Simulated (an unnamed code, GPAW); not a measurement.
CsGeI₃ (P1, 5 atoms in the cell) computed with different codes at matched settings

Band-structure calculation.

```
CELL_PARAMETERS angstrom
      4.35337    -4.22419     0.00000
      4.35337     4.22419     0.00000
     -0.32427     0.00000     6.11949
ATOMIC_POSITIONS crystal
  Cs 0.91097 0.90926 0.58999
  Ge 0.37135 0.37195 0.13359
  I  0.41248 0.41361 0.57870
  I  0.91929 0.40508 0.09373
  I  0.40991 0.92409 0.09200
```

Shared settings, as the unnamed code writes them: kpoints.mp_grid.grid = 2 2 2; scf.occupations.method = fixed. Potentials and cutoffs stand in the table.

```json
[
 {"code": "GPAW", "model": "PBEsol, GPAW PAW datasets PBEsol (made by gpaw-setup)", "gap along the path (eV)": "0.94", "smallest direct gap (eV)": "0.94", "cutoff": "600 eV"},
 {"code": "unnamed code", "model": "PBEsol, default PAW files made with PBE", "gap along the path (eV)": "0.96", "smallest direct gap (eV)": "0.96", "cutoff": "420 eV"}
]
```

On the unnamed code's run: spin-orbit coupling is off.

The spread over the programs that give each value: gap along the path within 0.02 eV; smallest direct gap within 0.02 eV.

The starting cell comes from a database of computed structures (which also holds hypothetical and non-ambient phases and stackings), without a prior relaxation at this level. Its atoms were displaced at random from the sites of space group no. 8.

Left out of this page: Quantum ESPRESSO (not drawn, or without a comparable value); ABINIT (stopped by limits of time or memory).

Keys are those of the unnamed code.
